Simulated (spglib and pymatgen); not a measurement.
Ti₃B₄Mo₃ in Amm2

Space group Amm2 (No. 38); a = 3.1681 Å, b = 8.4540 Å, c = 8.5287 Å, α = 90.00°, β = 90.00°, γ = 90.00°

```
atom  site  symmetry       x       y       z
----  ----  --------  ------  ------  ------
Ti      4d       m..  0.0000  0.2504  0.2493
Ti      2b       mm2  0.5000  0.5000  0.3247
B       2a       mm2  0.0000  0.0000  0.3917
B       2a       mm2  0.0000  0.0000  0.6079
B       4d       m..  0.0000  0.1078  0.0002
Mo      2b       mm2  0.5000  0.5000  0.6788
Mo      4e       m..  0.5000  0.1771  0.4990
```

All Mo atoms are moved by 0.15 Å along [110], the rest is kept.

**Question.** Which space group has the crystal after this change?

**Answer.** Triclinic, point group 1 (order 1, from 4), Pearson symbol aP10. (No energy is implied.) Sites in one of the equivalent settings:

Space group P1 (No. 1); a = 3.168 Å, b = 6.004 Å, c = 6.004 Å, α = 90.50°, β = 90.00°, γ = 90.00°

```csv
atom,site,symmetry,x,y,z
Ti,1a,1,0.0000,0.5002,0.9989
Ti,1a,1,0.0000,0.0011,0.4998
Ti,1a,1,0.5000,0.1753,0.8247
B,1a,1,0.0000,0.6083,0.3917
B,1a,1,0.0000,0.3921,0.6079
B,1a,1,0.0000,0.8921,0.8924
B,1a,1,0.0000,0.1076,0.1079
Mo,1a,1,0.4834,0.8046,0.1622
Mo,1a,1,0.4834,0.3073,0.3052
Mo,1a,1,0.4834,0.6615,0.6595
```

Coordinates from mp-1217082 of the Materials Project (computed, not measured). Worked out with spglib and pymatgen to 0.01 Å.
